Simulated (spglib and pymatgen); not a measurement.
## DyGePt structure problem

Here is the system:

```cif
data_Dy4Ge4Pt4
_chemical_formula_sum 'Dy4 Ge4 Pt4'
_space_group_name_H-M_alt 'P 1'
_space_group_IT_number 1
_cell_length_a 7.01814
_cell_length_b 4.35816
_cell_length_c 7.55886
_cell_angle_alpha 90.000
_cell_angle_beta 90.000
_cell_angle_gamma 90.000
loop_
_space_group_symop_operation_xyz
  'x, y, z'
loop_
_atom_site_label
_atom_site_type_symbol
_atom_site_fract_x
_atom_site_fract_y
_atom_site_fract_z
_atom_site_occupancy
Dy1 Dy 0.50305 0.75000 0.70479 1
Dy2 Dy 0.49695 0.25000 0.29521 1
Dy3 Dy 0.99695 0.25000 0.20479 1
Dy4 Dy 0.00305 0.75000 0.79521 1
Ge1 Ge 0.81017 0.25000 0.58798 1
Ge2 Ge 0.18983 0.75000 0.41202 1
Ge3 Ge 0.68983 0.75000 0.08798 1
Ge4 Ge 0.31017 0.25000 0.91202 1
Pt1 Pt 0.70531 0.25000 0.91629 1
Pt2 Pt 0.29469 0.75000 0.08371 1
Pt3 Pt 0.79469 0.75000 0.41629 1
Pt4 Pt 0.20531 0.25000 0.58371 1
```

Q: What is the symmetry of this crystal? Give space group, standard cell and sites.

A: Orthorhombic, point group mmm, Pearson symbol oP12; the primitive cell holds 12 atoms. Sites, in one of the equivalent choices of origin:

Space group Pnma (No. 62); a = 7.018 Å, b = 4.358 Å, c = 7.559 Å, α = β = γ = 90.00°

```tsv
atom	site	symmetry	x	y	z
Dy	4c	.m.	0.4970	0.2500	0.2952
Ge	4c	.m.	0.1898	0.7500	0.4120
Pt	4c	.m.	0.2053	0.2500	0.5837
```

Structure: Materials Project mp-20739, relaxed with DFT. (spglib and pymatgen; tolerance 0.01 Å.)
